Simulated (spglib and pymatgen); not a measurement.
Space group P2₁/m (No. 11); a = 5.029 Å, b = 8.539 Å, c = 8.292 Å, α = γ = 90.00°, β = 96.76°

```csv
atom,site,symmetry,x,y,z
Cs,2e,m,0.0703,0.2500,0.9439
V,4f,1,0.5642,0.0564,0.3282
V,2e,m,0.0795,0.2500,0.4349
O,4f,1,0.8905,0.1024,0.2893
O,4f,1,0.4373,0.5565,0.1829
O,2e,m,0.1118,0.7500,0.4229
O,2e,m,0.4243,0.2500,0.2637
O,4f,1,0.3218,0.0891,0.4974
```

**Question.** List the strongest reflections for Cu Kα radiation (λ = 1.54184 Å).

**Answer.** Simulated powder pattern, Cu Kα, λ = 1.54184 Å (kinematic, ideal powder, no thermal factors, no anomalous dispersion; the 30 strongest lines at most, above 1 %, up to 2θ = 90°):

```tsv
2θ (°)	d (Å)	I/Imax (%)	hkl
20.60	4.311	12	(110)
20.81	4.270	11	(020)
21.87	4.063	26	(101)
22.29	3.989	15	(-1 1 1)
23.47	3.790	23	(021)
23.99	3.709	55	(012)
26.38	3.378	24	(-1 0 2)
27.49	3.245	100	(120)
28.41	3.141	32	(-1 1 2)
29.70	3.008	22	(102)
30.15	2.964	39	(022)
33.31	2.690	8.9	(031)
34.32	2.613	11	(013)
35.97	2.497	15	(200)
36.33	2.473	9.2	(130)
36.54	2.459	28	(122)
37.53	2.396	8.5	(210)
39.96	2.256	8.3	(-2 0 2)
41.40	2.181	19	(-2 1 2)
41.49	2.177	11	(-1 3 2)
42.34	2.135	8.0	(040)
43.79	2.067	16	(132)
46.94	1.936	15	(-1 1 4)
49.70	1.834	8.9	(222)
52.57	1.741	14	(142)
55.05	1.668	17	(034)
64.11	1.453	7.9	(-2 3 4)
64.89	1.437	12	(330)
65.84	1.418	8.1	(224)+(-3 2 3)
73.05	1.295	7.6	(-1 5 4)
```

Coordinates from mp-651814 of the Materials Project (computed, not measured). (spglib and pymatgen; tolerance 0.01 Å.)
